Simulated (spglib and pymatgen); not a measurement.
# Mn$_{2}$GeO$_{4}$: one structure

Mn2GeO4: orthorhombic, a = 10.6907 Å, b = 6.2951 Å, c = 5.0639 Å, α = 90.00°, β = 90.00°, γ = 90.00°.

Compute d for (0 1 -1) and (123) and their interplanar angle.

d(0 1 -1) = 3.946 Å, d(123) = 1.473 Å, angle between normals 112.8°; both lie in the zone [5 -1 -1].

Compute d for (321) and (-1 0 3) and their interplanar angle.

d(321) = 2.138 Å, d(-1 0 3) = 1.667 Å, angle between normals 71.1°; both lie in the zone [3 -5 1].

Compute d for (3 -2 3) and (012) and their interplanar angle.

d(3 -2 3) = 1.373 Å, d(012) = 2.349 Å, angle between normals 53.7°; both lie in the zone [-7 -6 3].

Coordinates from mp-20223 of the Materials Project (computed, not measured). By spglib and pymatgen, symprec 0.01 Å.
